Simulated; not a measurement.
The structure below was handed to an optimiser as a first guess. C4B, start arrangement: planar ring, atoms in the order B-C-C-C-C.

```xyz
5

B      1.2990     0.0000     0.0000
C      0.4014     1.2354     0.0000
C     -1.0509     0.7635     0.0000
C     -1.0509    -0.7635     0.0000
C      0.4014    -1.2354     0.0000
```
Charge 0, spin multiplicity 2.

Problem. What does the optimisation end at, by PBE0-D3(BJ)/def2-TZVP, unrestricted as run?

Solution. After 15 energy evaluations the energy has fallen by 440.7 kJ/mol and the atoms rearrange to a network that is planar, 7 bonds (1 B with 4 neighbours, 2 C with 2 neighbours, 2 C with 3 neighbours). Against the start: Newly counted as bonds: B1–C3 (2.47 → 1.56 Å), B1–C4 (2.47 → 1.56 Å). The end point (C2v): minimum.

Final geometry:
```xyz
5

B      0.7253    -0.0078     0.0000
C      0.3259     1.5378     0.0000
C     -0.6642     0.7092     0.0000
C     -0.6795    -0.6947     0.0000
C      0.2925    -1.5445     0.0000
```

Another start of this set ends 38.78 kJ/mol lower at this level (a linear chain B–C–C–C–C; C∞v). At the end point <S²> = 0.77. The multiplicity was held at 2; other spin states were not compared, and one may lie lower. Bonds are judged by distance (1.2 times the sum of covalent radii, 1.32 for bridging hydrogen, 1.5 where pieces are held stiffly; atoms across a flat four-ring of two O, N, S or halogen bridges, and doubly bridged s-block atoms, are not joined).
